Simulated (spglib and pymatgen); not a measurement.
```
CELL_PARAMETERS angstrom
     -1.97023     1.97023     4.74259
      1.97023    -1.97023     4.74259
      1.97023     1.97023    -4.74259
ATOMIC_POSITIONS crystal
  Nd 0.00000 0.00000 0.00000
  Ni 0.25000 0.75000 0.50000
  Ni 0.75000 0.25000 0.50000
  P  0.37061 0.37061 0.00000
  P  0.62939 0.62939 0.00000
```

Q: Compute the reciprocal basis b1, b2, b3 (a_i·b_j = 2π δ_ij).

A: rows in 1/Å:
```
0.0000  1.5945  0.6624
1.5945  0.0000  0.6624
1.5945  1.5945  0.0000
```

Zone volume 3.368 Å⁻³.

Q: How many irreducible k-points remain of a Γ-centred 16×16×16 mesh, with time reversal?

A: 349 of 4096.

Q: Which high-symmetry points and path would a band plot use?

A: This is not unique; one that fits is the path of Hinuma et al. (seekpath, lattice type tI2): Γ–X, X–P, P–N, N–Γ, Γ–M, M–S, S_0–Γ, X–R, G–M.

```csv
point,k1,k2,k3
Γ,0.0000,0.0000,0.0000
X,0.0000,0.0000,0.5000
P,0.2500,0.2500,0.2500
N,0.0000,0.5000,0.0000
M,0.5000,0.5000,-0.5000
S,0.2931,0.7069,-0.2931
S_0,-0.2931,0.2931,0.2931
R,-0.0863,0.0863,0.5000
G,0.5000,0.5000,-0.0863
```

Coordinates from mp-569974 of the Materials Project (computed, not measured). By spglib and pymatgen, symprec 0.01 Å.
